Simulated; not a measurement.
B₃H₅N₃, SMILES N1BNB[N]B1, multiplicity 2.

The structure is a stationary point at PBE0-D3(BJ)/def2-SVP. The isomer is the one that the SMILES or the coordinates give; other isomers of the formula were not compared.

Two levels are set side by side: PBE/def2-SVPD and CAM-B3LYP/def2-SVPD. Energy differences of separate SCF runs at the same geometry; the states with an electron removed or added have multiplicity 3 and 1. Differences are taken from unrounded values.

| quantity | PBE |
|---|---|
| vertical ionisation energy (eV) | 9.86 |
| vertical electron affinity (eV) | 1.92 |

Task: These are the PBE values. What does CAM-B3LYP give? (An estimate is asked for; the answer gives what the named calculation found.)

Result: 
| quantity | CAM-B3LYP | PBE minus CAM-B3LYP |
|---|---|---|
| vertical ionisation energy (eV) | 10.19 | -0.34 |
| vertical electron affinity (eV) | 1.86 | 0.06 |
